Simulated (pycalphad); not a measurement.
An equivalent pycalphad script:

```python
from pycalphad import Database, equilibrium, calculate, variables as v
import numpy as np
db = Database('COST507.tdb')
comps = ['TI', 'TA', 'VA']
phases = ['BCC_A2', 'HCP_A3', 'LIQUID']
eq = equilibrium(db, comps, phases, {v.X('TA'): 0.1275, v.T: np.arange(3500, 499, -75), v.P: 101325, v.N: 1}, output=['HM', 'SM'])
```

CALPHAD calculation (pycalphad, COST 507 light-alloy database (1999)), 1 atm. These are 1990s assessments: newer ones move some temperatures and phases. Phase fractions are per mole of atoms. Kinetics are ignored, which matters at the lower temperatures.

Results at three of the temperatures:

```
T = 2525.00 K, P = 101325 Pa, N = 1 mol of atoms
G = -188673 J/mol, H = 98050 J/mol, S = 113.55 J/(mol K)  (SER reference)
chemical potentials (J/mol): Ti -183796, Ta -222048
phase             fraction      x(Ti)      x(Ta)
LIQUID              1.0000     0.8725     0.1275
```

```
T = 2225.00 K, P = 101325 Pa, N = 1 mol of atoms
G = -155450 J/mol, H = 84443 J/mol, S = 107.82 J/(mol K)  (SER reference)
chemical potentials (J/mol): Ti -151259, Ta -184131
phase             fraction      x(Ti)      x(Ta)
LIQUID              1.0000     0.8725     0.1275
```

```
T = 1400.00 K, P = 101325 Pa, N = 1 mol of atoms
G = -78561 J/mol, H = 38011 J/mol, S = 83.27 J/(mol K)  (SER reference)
chemical potentials (J/mol): Ti -75422, Ta -100039
phase             fraction      x(Ti)      x(Ta)
BCC_A2              1.0000     0.8725     0.1275
```

Changes of the phase set, refined by bisection:

```csv
T (K),phases above,phases below
2093.6,liquid,bcc + liquid
2039.1,bcc + liquid,bcc
1002.1,bcc,bcc + hcp
```

BCC_A2 is bcc.
